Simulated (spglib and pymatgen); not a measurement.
**Sm₂(CN₂)₃ in C2/m**

Space group C2/m (No. 12); a = 14.6179 Å, b = 3.8932 Å, c = 5.2894 Å, α = 90.00°, β = 96.08°, γ = 90.00°

```csv
atom,site,symmetry,x,y,z
Sm,4i,m,0.1345,0.0000,0.0715
C,4i,m,0.3281,0.0000,0.4056
C,2c,2/m,0.5000,0.5000,0.5000
N,4i,m,0.0113,0.0000,0.7330
N,4i,m,0.3104,0.0000,0.1707
N,4i,m,0.3426,0.0000,0.6356
```

Problem. Generate every atomic position in the conventional cell.

Solution. 22 atoms, in fractional coordinates:

| atom | x | y | z |
|---|---|---|---|
| Sm | 0.1345 | 0.0000 | 0.0715 |
| Sm | 0.3655 | 0.5000 | 0.9285 |
| Sm | 0.6345 | 0.5000 | 0.0715 |
| Sm | 0.8655 | 0.0000 | 0.9285 |
| C | 0.1719 | 0.5000 | 0.5944 |
| C | 0.3281 | 0.0000 | 0.4056 |
| C | 0.6719 | 0.0000 | 0.5944 |
| C | 0.8281 | 0.5000 | 0.4056 |
| C | 0.0000 | 0.0000 | 0.5000 |
| C | 0.5000 | 0.5000 | 0.5000 |
| N | 0.0113 | 0.0000 | 0.7330 |
| N | 0.4887 | 0.5000 | 0.2670 |
| N | 0.5113 | 0.5000 | 0.7330 |
| N | 0.9887 | 0.0000 | 0.2670 |
| N | 0.1896 | 0.5000 | 0.8293 |
| N | 0.3104 | 0.0000 | 0.1707 |
| N | 0.6896 | 0.0000 | 0.8293 |
| N | 0.8104 | 0.5000 | 0.1707 |
| N | 0.1574 | 0.5000 | 0.3644 |
| N | 0.3426 | 0.0000 | 0.6356 |
| N | 0.6574 | 0.0000 | 0.3644 |
| N | 0.8426 | 0.5000 | 0.6356 |

Structure: Materials Project mp-568498, relaxed with DFT. By spglib and pymatgen, symprec 0.01 Å.
